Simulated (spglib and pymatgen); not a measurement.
Space group C2/c (No. 15); a = 16.3707 Å, b = 11.0283 Å, c = 5.3510 Å, α = 90.00°, β = 108.42°, γ = 90.00°

```csv
atom,site,symmetry,x,y,z
Y,4e,2,0.0000,0.6074,0.2500
Y,4e,2,0.0000,0.1359,0.2500
Y,8f,1,0.1681,0.3837,0.3793
Mo,8f,1,0.3457,0.3592,0.0605
O,8f,1,0.0917,0.5186,0.0783
O,8f,1,0.0722,0.2644,0.0831
O,8f,1,0.1061,0.2200,0.6331
O,8f,1,0.2646,0.4478,0.1357
O,8f,1,0.4200,0.4684,0.0138
O,8f,1,0.2280,0.2037,0.2416
```

Primitive lattice vectors (Å):
```
 8.1853  -5.5141   0.0000
 8.1853   5.5141   0.0000
-1.6906   0.0000   5.0769
```

### Question
Compute the reciprocal basis b1, b2, b3 (a_i·b_j = 2π δ_ij).

### Answer
rows in 1/Å:
```
 0.3838  -0.5697   0.1278
 0.3838   0.5697   0.1278
 0.0000   0.0000   1.2376
```

Zone volume 0.5412 Å⁻³.

### Question
How many irreducible k-points remain of a Γ-centred 5×5×9 mesh, with time reversal?

### Answer
69 of 225.

The structure is the DFT-relaxed one (GGA, GGA+U or r2SCAN) of Materials Project entry mp-31124. Worked out with spglib and pymatgen to 0.01 Å.
